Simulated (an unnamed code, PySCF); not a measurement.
Molecule: PbBr2, charge -1, multiplicity 2. 
Structure (B3LYP-D3(BJ)/def2-TZVP (unnamed code) minimum search):
```
Pb
Br 1 2.8013
Br 1 2.8013 2 103.87
```
Charge -1, spin multiplicity 2.

Total electronic energies in hartree. Correlated levels leave the core frozen unless marked. Open shells are spin-unrestricted. No spin-orbit coupling. The frozen core is the preceding noble-gas configuration, with the filled d and f shells of earlier blocks. Past Kr the def2 sets carry scalar-relativistic core potentials. Basis-set limits of correlation are two-point, X^-3; Hartree-Fock from the larger set. The bracket is a focal-point correction in the basis named.

```json
[
 {"level": "HF/def2-SVP", "program": "unnamed code", "energy (Eh)": "-5336.21190"},
 {"level": "HF/def2-TZVPD", "program": "PySCF", "energy (Eh)": "-5336.85764"},
 {"level": "HF/def2-TZVPPD", "program": "unnamed code", "energy (Eh)": "-5336.85776"},
 {"level": "RI-HF/def2-TZVPPD", "program": "unnamed code", "energy (Eh)": "-5336.85764"},
 {"level": "SVWN5/def2-TZVPD", "program": "unnamed code", "energy (Eh)": "-5334.03806"},
 {"level": "revPBE-D3(BJ)/def2-TZVPD", "program": "unnamed code + dftd3", "energy (Eh)": "-5341.02120"},
 {"level": "BP86-D4/def2-TZVPD", "program": "PySCF + dftd4", "energy (Eh)": "-5342.08884"},
 {"level": "TPSS-D3(BJ)/def2-TZVPD", "program": "PySCF + dftd3", "energy (Eh)": "-5341.14182"},
 {"level": "PBE0-D4/def2-TZVP", "program": "unnamed code + dftd4", "energy (Eh)": "-5340.78343"},
 {"level": "BHLYP/def2-TZVPD", "program": "unnamed code", "energy (Eh)": "-5341.24249"},
 {"level": "TPSSh-D4/def2-TZVPD", "program": "PySCF + dftd4", "energy (Eh)": "-5341.15087"},
 {"level": "r2SCANh-D4/def2-TZVPD", "program": "unnamed code + dftd4", "energy (Eh)": "-5341.41822"},
 {"level": "r2SCAN0-D4/def2-TZVPD", "program": "unnamed code + dftd4", "energy (Eh)": "-5341.38232"},
 {"level": "r2SCAN0/def2-TZVPD", "program": "unnamed code", "energy (Eh)": "-5341.38128"},
 {"level": "HSE06/def2-TZVPD", "program": "unnamed code", "energy (Eh)": "-5340.79156"},
 {"level": "B2GP-PLYP/def2-TZVPD", "program": "unnamed code", "energy (Eh)": "-5339.83310"},
 {"level": "B2PLYP-D4/def2-TZVPD", "program": "unnamed code + dftd4", "energy (Eh)": "-5340.21916"},
 {"level": "MP2/def2-SVP", "program": "unnamed code", "energy (Eh)": "-5336.50039"},
 {"level": "RI-MP2/CBS(def2-TZVPPD,def2-QZVPPD)", "program": "unnamed code", "energy (Eh)": "-5337.4237"},
 {"level": "SCS-MP2/def2-TZVPP", "program": "unnamed code", "energy (Eh)": "-5337.23896"},
 {"level": "CCSD/def2-SVPD", "program": "unnamed code", "energy (Eh)": "-5336.56668"},
 {"level": "CCSD(T)/def2-SVP", "program": "unnamed code", "energy (Eh)": "-5336.53517"},
 {"level": "RI-MP2/CBS(def2-TZVPPD,def2-QZVPPD)+[CCSD(T)-MP2]/def2-TZVPPD", "program": "unnamed code", "energy (Eh)": "-5337.4760"}
]
```

Totals of different functionals don't rank their quality; only differences between species are comparable.
